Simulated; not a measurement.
Cl on Si(100) with buckled dimers with Cl and H on one dimer

Model: Si(100) surface of dimers buckled in the p(2x2) pattern, one row of 4 dimers, 5 layers, bottom layer H-capped and fixed; cell 7.7 x 15.3 Å; Cl adsorbed with H on the dimer's other atom; about 7 Å thick over its heavy atoms, 24 atoms held; the lower dihydride is canted and the layers over it are shifted sideways by a few tenths of an Å, alike in all states. Computed with PBE-D3(BJ) (plane waves to 420 eV, PAW). k mesh 2 x 1 x 1. Some slab states, those with an expected open shell, are spin-polarised and the others are not. Slab thickness, cell and mesh are as stated and are not converged limits. Electronic energies at 0 K: ends relaxed, saddle points by climbing-image NEB or a search from the band's top, no zero-point energy. The saddle order is not shown. The relaxed ends are local minima reached from one prepared geometry each.

| step | adsorption (eV) | barrier (eV) | reaction energy (eV) | product desorption (eV) | outcome |
|---|---|---|---|---|---|
| Cl moves from one Si to another (interdimer, along the row) | - | 1.26 | 0.32 | - | single barrier |
| Cl moves from one Si to another (diagonal, to the next dimer) | - | - | 0.29 | - | the path is no single step: it dips on the way, to +0.33 eV against the start (images of the band, not relaxed states; only the highest image climbs, so other tops are lower bounds), and its highest point lies 1.24 eV over the start, 1.24 eV over the lowest state before it and 0.95 eV over the lowest state after it; reaction energy between the relaxed ends +0.29 eV |

A negative sign marks an exothermic change. Adsorption energies are against the free molecule and the surface state that the step starts from.
